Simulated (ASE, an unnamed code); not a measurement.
# Structural relaxation of MnSe(110) slab (48 atoms)

Aim: bring MnSe(110) slab (48 atoms) to a nearby minimum of the energy and see what moves.

Main program and level: unnamed code; Kohn-Sham DFT, PBE, PAW (set soft_2, large core), plane waves.

The database entry behind the starting cell is an old determination (1938), so it need not match the best structure at ambient conditions.

## 1. Starting point

The cell holds 48 atoms: 24 Mn and 24 Se. Its edges and angles: a = 12.346 Å, b = 11.640 Å, c = 16.173 Å, α = 90.0°, β = 90.0°, γ = 90.0°. It derives from MnSe (zinc-blende). Zinc-blende MnSe (a = 5.82 Å), (110) slab of 4 repeat layers, 3 x 2 surface cells, 10 Å of vacuum; not relaxed, displaced by a Gaussian of 0.02 Å. Vacuum lies along c.

Limits known from the start: Only the Γ point is sampled, in a cell whose shortest periodic width is 12 Å.

## 2. Single point at the start

The forces at the start show how far the geometry lies from a minimum of this functional.

Contents of input.yaml:

```yaml
crystal:
  lattice:
    - [12.34608, 0.0, 0.0]
    - [0.0, 11.64, 0.0]
    - [0.0, 0.0, 16.17304]
  atoms:
    - { symbol: Mn, position: [0.00023, 0.00228, 0.30931], spin: 4.5 }
    - { symbol: Se, position: [0.83346, 0.37829, 0.30801] }
    - { symbol: Mn, position: [0.83656, 0.25088, 0.43521], spin: 4.5 }
    - { symbol: Se, position: [0.99811, 0.12796, 0.43752] }
    [... 38 atom lines left out ...]
    - { symbol: Mn, position: [0.50132, 0.74808, 0.43881], spin: 4.5 }
    - { symbol: Se, position: [0.66721, 0.63036, 0.43723] }
    - { symbol: Mn, position: [0.66553, 0.49788, 0.5651], spin: 4.5 }
    - { symbol: Se, position: [0.50163, 0.8744, 0.56486] }
    - { symbol: Mn, position: [0.50078, 0.75144, 0.68981], spin: 4.5 }
    - { symbol: Se, position: [0.66431, 0.62536, 0.69039] }
magnetization:
  spin_polarized: true
kpoints:
  mp_grid: { grid: [1, 1, 1] }
hamiltonian:
  xc: pbe
  pseudopotentials: { kind: paw, core: large }
scf:
  occupations: { method: fermi_dirac, width: 0.05 }
output:
  forces: true
  populations: intrinsic
  dos:
    method: { smearing: { sigma: 0.15 } }
    de: 0.1
    projected: { site_lists: { Mn: [Mn], Se: [Se] } }
  eigenvalues: true
```

Started as:

```console
> dft run input.yaml --threads 8 --pin off --max-ram 15872MiB --backend cpu --events-out ev --progress --plain --runs-dir out
```

Run time: 44 s. Hardware: 8 threads of Arm Neoverse V2, shared host; peak memory 4.6 GiB.

The program notes that potentials were chosen by core size and the stability of the SCF solution was not settled.

Numbers from this run:

* free energy: -155454.3679 eV
* free energy per atom: -3238.6327 eV/atom
* SCF cycles: 12
* r.m.s. force component: 0.3568 eV/Å
* longest force: 1.059 eV/Å
* Fermi energy: 1.764 eV
* levels partly filled by over 2 per cent: 6
* total moment: 118 μB
* absolute moment: 118.1 μB

The r.m.s. force component of 0.36 eV/Å sets the starting point.

Neighbours are counted within 3.03 Å (Mn-Se).

Length of the force by element and coordination:

| element | coordination | atoms | mean length of the force (eV/Å) | spread | least | most |
| --- | --- | --- | --- | --- | --- | --- |
| Mn | all | 24 | 0.623 | 0.280 | 0.117 | 1.04 |
| Mn | 3 | 12 | 0.861 | 0.112 | 0.676 | 1.04 |
| Mn | 4 | 12 | 0.384 | 0.176 | 0.117 | 0.684 |
| Se | all | 24 | 0.508 | 0.197 | 0.0978 | 1.06 |
| Se | 3 | 12 | 0.632 | 0.160 | 0.409 | 1.06 |
| Se | 4 | 12 | 0.384 | 0.147 | 0.0978 | 0.621 |

## 3. Relaxation

With the cell held, the atoms are moved downhill towards a nearby minimum.

input.yaml, the sections that differ from step 2:

```yaml
output:
  forces: true
relax:
  f_tol: 0.05
  max_steps: 106
# crystal, magnetization, kpoints, hamiltonian, scf: as in step 2
```

Wall time 1.9 min (8 threads); peak memory 4.5 GiB.

Relaxation path:

| step | energy less that of the first step (eV) | largest force component (eV/Å) |
| --- | --- | --- |
| 1 | 0.0000 | 0.9664 |
| 2 | -2.1819 | 0.3914 |
| 3 | -3.2360 | 0.1797 |
| 4 | -3.5535 | 0.0832 |
| 5 | -3.5745 | 0.0120 |

The atoms that moved most (Å):

| atom | dx | dy | dz | length |
| --- | --- | --- | --- | --- |
| Mn15 | 0.004 | -0.349 | -0.503 | 0.612 |
| Mn25 | -0.015 | -0.312 | 0.519 | 0.606 |
| Mn31 | -0.016 | -0.342 | -0.484 | 0.592 |
| Mn17 | -0.015 | -0.301 | 0.503 | 0.587 |
| Mn1 | -0.001 | -0.319 | 0.481 | 0.577 |
| Mn33 | -0.017 | -0.274 | 0.507 | 0.576 |
| Mn9 | 0.012 | -0.325 | 0.473 | 0.574 |
| Mn7 | -0.011 | -0.331 | -0.454 | 0.562 |

The relaxation changed the energy by -74.5 meV/atom, and atoms moved by 0.35 Å r.m.s., 0.61 Å at most.

## 4. Structure statistics after relaxation

Bonds before and after, by the cutoffs listed below:

| pair | bonds before | bonds after | mean before (Å) | mean after (Å) | spread before (Å) | spread after (Å) |
| --- | --- | --- | --- | --- | --- | --- |
| Mn-Se | 84 | 84 | 2.521 | 2.522 | 0.033 | 0.041 |

Normalised to the volume that the atoms fill. Pair distribution functions g(r), in bins of 0.2 Å:

| r (Å) | total | Mn-Mn | Mn-Se | Se-Se |
| --- | --- | --- | --- | --- |
| 2.40 | 1.70 | 0.00 | 3.39 | 0.00 |
| 2.60 | 3.98 | 0.00 | 7.95 | 0.00 |
| 2.80 | 0.00 | 0.00 | 0.00 | 0.00 |
| 3.00 | 0.00 | 0.00 | 0.00 | 0.00 |
| 3.20 | 0.00 | 0.00 | 0.00 | 0.00 |
| 3.40 | 0.86 | 3.44 | 0.00 | 0.00 |
| 3.60 | 0.00 | 0.00 | 0.00 | 0.00 |
| 3.80 | 0.35 | 1.42 | 0.00 | 0.00 |
| 4.00 | 0.62 | 0.00 | 0.00 | 2.50 |
| 4.20 | 3.82 | 7.04 | 1.73 | 4.77 |
| 4.40 | 0.82 | 0.00 | 0.00 | 3.28 |
| 4.60 | 0.00 | 0.00 | 0.00 | 0.00 |
| 4.80 | 1.79 | 0.00 | 3.56 | 0.00 |
| 5.00 | 0.42 | 0.00 | 0.84 | 0.00 |
| 5.20 | 0.76 | 0.00 | 1.52 | 0.00 |
| 5.40 | 0.00 | 0.00 | 0.00 | 0.00 |
| 5.60 | 0.33 | 1.31 | 0.00 | 0.00 |
| 5.80 | 0.61 | 1.23 | 0.00 | 1.23 |
| 6.00 | 0.58 | 0.00 | 0.59 | 1.17 |
| 6.20 | 0.13 | 0.00 | 0.27 | 0.00 |
| 6.40 | 1.53 | 1.04 | 2.55 | 0.00 |
| 6.60 | 0.36 | 0.48 | 0.49 | 0.00 |
| 6.80 | 0.23 | 0.91 | 0.00 | 0.00 |
| 7.00 | 0.21 | 0.00 | 0.00 | 0.83 |
| 7.20 | 2.02 | 3.23 | 0.59 | 3.64 |
| 7.40 | 0.66 | 0.38 | 0.95 | 0.38 |
| 7.60 | 0.63 | 0.00 | 0.91 | 0.72 |
| 7.80 | 0.60 | 0.69 | 0.85 | 0.00 |

Bonds by pair of elements; cutoffs follow the first minimum of g(r), held within bounds set by covalent radii, and pairs that aren't listed don't count as bonded:

| pair A-B | cutoff (Å) | bonds | mean length (Å) | spread (Å) | shortest (Å) | B about A | A about B |
| --- | --- | --- | --- | --- | --- | --- | --- |
| Mn-Se | 3.03 | 84 | 2.52 | 0.041 | 2.47 | 3.5 | 3.5 |

How many atoms have how many bonded neighbours:

| element | mean | 3 | 4 |
| --- | --- | --- | --- |
| Mn | 3.5 | 12 | 12 |
| Se | 3.5 | 12 | 12 |

Bond angles, per cent of each kind in bins of 5°:

| angle (°) | Se-Mn-Se | Mn-Se-Mn |
| --- | --- | --- |
| 85–90 | 0.0 | 22.2 |
| 90–95 | 0.0 | 0.0 |
| 95–100 | 0.0 | 11.1 |
| 100–105 | 22.2 | 0.0 |
| 105–110 | 11.1 | 11.1 |
| 110–115 | 33.3 | 55.6 |
| 115–120 | 11.1 | 0.0 |
| 120–125 | 22.2 | 0.0 |

Bond angles (no mean is given where the spread exceeds 20°):

| angle | count | mean (°) | spread (°) |
| --- | --- | --- | --- |
| Se-Mn-Se | 108 | 113 | 6.8 |
| Mn-Se-Mn | 108 | 105 | 10 |

Bond length by coordination (bonds to H left out):

| element | coordination | atoms | mean bond length (Å) |
| --- | --- | --- | --- |
| Mn | 3 | 12 | 2.48 |
| Mn | 4 | 12 | 2.55 |
| Se | 3 | 12 | 2.49 |
| Se | 4 | 12 | 2.55 |

For some of the pairs, g(r) has its first main peak near 3.48 Å (Mn-Mn), 2.53 Å (Mn-Se) and 4.14 Å (Se-Se). Counting bonds as in the table, 50 % of Mn atoms have 3 and as many 4 and 50 % of Se atoms have 3 and as many 4 bonded neighbours. The Se-Mn-Se angle averages 113° with a spread of 7°. Bonds at Se atoms with 3 neighbours average 2.49 Å, against 2.55 Å at those with 4.

## 5. Single point at the relaxed geometry

The electronic structure is read at the final geometry, in a run of its own.

Contents of input.yaml:

```yaml
crystal:
  lattice:
    - [12.34608, 0.0, 0.0]
    - [0.0, 11.64, 0.0]
    - [0.0, 0.0, 16.17304]
  atoms:
    - { symbol: Mn, position: [0.00012, 0.97486, 0.33903], spin: 4.5 }
    - { symbol: Se, position: [0.8334, 0.37628, 0.29242] }
    - { symbol: Mn, position: [0.83345, 0.2657, 0.42568], spin: 4.5 }
    - { symbol: Se, position: [9.0e-05, 0.13739, 0.44018] }
    [... 38 atom lines left out ...]
    - { symbol: Mn, position: [0.50009, 0.76568, 0.42572], spin: 4.5 }
    - { symbol: Se, position: [0.66675, 0.63742, 0.44024] }
    - { symbol: Mn, position: [0.66671, 0.51563, 0.57429], spin: 4.5 }
    - { symbol: Se, position: [0.50006, 0.88745, 0.55973] }
    - { symbol: Mn, position: [0.50007, 0.72494, 0.6609], spin: 4.5 }
    - { symbol: Se, position: [0.66671, 0.62623, 0.70753] }
magnetization:
  spin_polarized: true
kpoints:
  mp_grid: { grid: [1, 1, 1] }
hamiltonian:
  xc: pbe
  pseudopotentials: { kind: paw, core: large }
scf:
  occupations: { method: fermi_dirac, width: 0.05 }
output:
  forces: true
  populations: true
  dos:
    method: { smearing: { sigma: 0.08 } }
    de: 0.1
    projected: { site_lists: { Mn: [Mn], Se: [Se] } }
  eigenvalues: true
  write_density: true
  write_potential: true
  volumetric_format: npy
```

Wall time 39 s (8 threads); peak memory 4.6 GiB.

The program notes that the exchange-correlation potential is rough where the density is thin.

Numbers from this run:

- free energy: -155457.9424 eV
- free energy per atom: -3238.7071 eV/atom
- SCF cycles: 11
- r.m.s. force component: 0.00484 eV/Å
- longest force: 0.01211 eV/Å
- Fermi energy: 1.309 eV
- levels partly filled by over 2 per cent: 6
- total moment: 116.5 μB
- absolute moment: 116.6 μB
- potential in mid-vacuum, over the Fermi level: 4.664 eV
- potential 4.5 Å over the upper face: 4.664 eV
- potential 4.5 Å under the lower face: 4.664 eV
- spilling of the projection: 0.007944

Löwdin charges by element and coordination (they lack the spilled electrons, 0.083 e an atom on average):

| element | coordination | atoms | mean charge (e) | spread | least | most |
| --- | --- | --- | --- | --- | --- | --- |
| Mn | all | 24 | 1.01 | 0.0141 | 0.993 | 1.02 |
| Mn | 3 | 12 | 1.02 | 1.0e-4 | 1.02 | 1.02 |
| Mn | 4 | 12 | 0.993 | 1.0e-4 | 0.993 | 0.993 |
| Se | all | 24 | -0.840 | 0.0329 | -0.873 | -0.807 |
| Se | 3 | 12 | -0.807 | 1.0e-4 | -0.808 | -0.807 |
| Se | 4 | 12 | -0.873 | 0 | -0.873 | -0.873 |

Magnetic moments by element and coordination:

| element | coordination | atoms | mean moment (μB) | spread | least | most |
| --- | --- | --- | --- | --- | --- | --- |
| Mn | all | 24 | 4.16 | 0.0077 | 4.15 | 4.17 |
| Mn | 3 | 12 | 4.17 | 1.0e-4 | 4.17 | 4.17 |
| Mn | 4 | 12 | 4.15 | 1.0e-4 | 4.15 | 4.15 |
| Se | all | 24 | 0.0754 | 0.0028 | 0.0725 | 0.0782 |
| Se | 3 | 12 | 0.0726 | 0 | 0.0725 | 0.0726 |
| Se | 4 | 12 | 0.0782 | 0 | 0.0782 | 0.0782 |

Density of states as counts of states in windows of 1 eV (from the Fermi level), total and the larger projections:

| from (eV) | to (eV) | total up | total down | Mn d | Se p | Mn s | Se s |
| --- | --- | --- | --- | --- | --- | --- | --- |
| -18 | -14 | 0.0 | 0.0 | 0.0 | 0.0 | 0.0 | 0.0 |
| -14 | -13 | 11.8 | 7.8 | 0.5 | 0.1 | 2.5 | 16.5 |
| -13 | -12 | 12.2 | 16.2 | 0.9 | 0.1 | 1.8 | 25.4 |
| -12 | -6 | 0.0 | 0.0 | 0.0 | 0.0 | 0.0 | 0.0 |
| -6 | -5 | 11.2 | 0.0 | 2.5 | 6.8 | 1.7 | 0.2 |
| -5 | -4 | 45.2 | 12.9 | 24.2 | 29.4 | 3.7 | 0.4 |
| -4 | -3 | 57.6 | 19.7 | 51.5 | 22.5 | 2.2 | 0.5 |
| -3 | -2 | 34.9 | 39.4 | 32.9 | 38.0 | 1.5 | 0.7 |
| -2 | -1 | 23.5 | 0.0 | 9.8 | 11.9 | 0.6 | 0.3 |
| -1 | 0 | 18.0 | 2.0 | 7.6 | 11.1 | 0.2 | 0.1 |
| 0 | 1 | 1.7 | 49.8 | 45.8 | 2.0 | 1.0 | 0.2 |
| 1 | 2 | 1.0 | 54.9 | 47.1 | 4.5 | 1.4 | 0.6 |
| 2 | 3 | 12.3 | 14.3 | 10.4 | 4.3 | 3.5 | 0.7 |
| 3 | 4 | 13.8 | 7.1 | 0.9 | 2.4 | 6.0 | 1.0 |
| 4 | 5 | 15.6 | 15.6 | 1.5 | 3.3 | 7.4 | 0.6 |

The curve was stored every 0.10 eV, coarse against its broadening of 0.08 eV, so these counts are rough.

The stored curve holds about 312 of the 504 electrons; the rest, give or take the few that broadening carries across the Fermi level, lie in deeper levels below its range.

The levels nearest the highest filled one (over half full), pooled over k-points and spins:

| level less the highest filled one (eV) | occupation |
| --- | --- |
| -0.444 | 1 |
| -0.444 | 1 |
| -0.373 | 1 |
| -0.187 | 0.987 |
| -2.0e-4 | 0.638 |
| 0 | 0.637 |
| 0.0755 | 0.279 |
| 0.0801 | 0.261 |
| 0.154 | 0.075 |
| 0.154 | 0.075 |
| 0.249 | 0.012 |
| 0.249 | 0.012 |

Planar average of the electrostatic potential energy along the normal, with the Fermi level as zero, after a running mean with a triangular window 4 Å wide at its base:

| height (Å) | potential energy (eV) |
| --- | --- |
| 0.0 | 4.66 |
| 0.4 | 4.66 |
| 0.9 | 4.66 |
| 1.3 | 4.65 |
| 1.9 | 4.58 |
| 2.3 | 4.40 |
| 2.7 | 3.95 |
| 3.2 | 2.79 |
| 3.6 | 1.54 |
| 4.2 | -0.39 |
| 4.6 | -1.80 |
| 5.0 | -3.03 |
| 5.5 | -4.19 |
| 5.9 | -4.65 |
| 6.5 | -4.83 |
| 6.9 | -4.79 |
| 7.3 | -4.63 |
| 7.8 | -4.37 |
| 8.2 | -4.33 |
| 8.8 | -4.56 |
| 9.2 | -4.75 |
| 9.6 | -4.83 |
| 10.1 | -4.73 |
| 10.5 | -4.38 |
| 11.1 | -3.37 |
| 11.5 | -2.23 |
| 11.9 | -0.87 |
| 12.4 | 1.08 |
| 12.8 | 2.40 |
| 13.3 | 3.73 |
| 13.7 | 4.29 |
| 14.2 | 4.55 |
| 14.7 | 4.64 |
| 15.1 | 4.66 |
| 15.6 | 4.66 |
| 16.0 | 4.66 |

Mean Löwdin charges: Mn +1.01, Se -0.84 e (they miss 0.79 % of the electrons, so they add up to more than the cell's charge). The cell holds a total moment of 117 μB; no search proves this magnetic order the lowest. Within 0.4 eV of the Fermi level the largest share is Mn d (80 % of the projected weight). The potential stands 4.66 eV above the Fermi level over the upper face and 4.66 eV under the lower one, a reading of the work function, with no dipole correction.

## 6. Results

```json
{
 "energy change in the relaxation": "-74.47 meV/atom",
 "r.m.s. displacement": "0.348 Å",
 "largest displacement": "0.612 Å",
 "free energy per atom": "-3238.7071 eV/atom",
 "r.m.s. force component": "0.00484 eV/Å",
 "potential in mid-vacuum, over the Fermi level": "4.664 eV",
 "wall time of the 3 DFT runs": "3.3 min"
}
```

Relaxation lowers the energy by 74.5 meV/atom and moves atoms by 0.35 Å r.m.s.; the r.m.s. force component goes from 0.36 to 0.0048 eV/Å. By the final cutoffs no bond was broken or made. From the first step to the last the energy fell by 3.575 eV, and the largest move was 0.61 Å (Mn15, with 1 other atom within 2 % of it). Counting bonds as in the table, 50 % of Mn atoms have 3 and as many 4 and 50 % of Se atoms have 3 and as many 4 bonded neighbours. 6 levels are partly filled, by over 2 % (at Γ alone): no clear gap opens at this level. Levels of broken or missing bonds inside a gap of the host would look the same. The cell holds a total moment of 117 μB; no search proves this magnetic order the lowest.

What to keep in mind: The run was spin polarised, started with 24 parallel moments, ending at 116.5 μB in the cell; that starting order needn't be the real material's, and it bears on forces, charges and levels.

[Logs are printed without paths, hosts, clocks, repeated set-up lines and the standing remarks that a program may print on its own settings, such as how far it seeks lower states.]

[Hosts, paths, dates, database ids (printed as entryN), source tags and the programs' standing remarks are cut or masked in the printed files.]
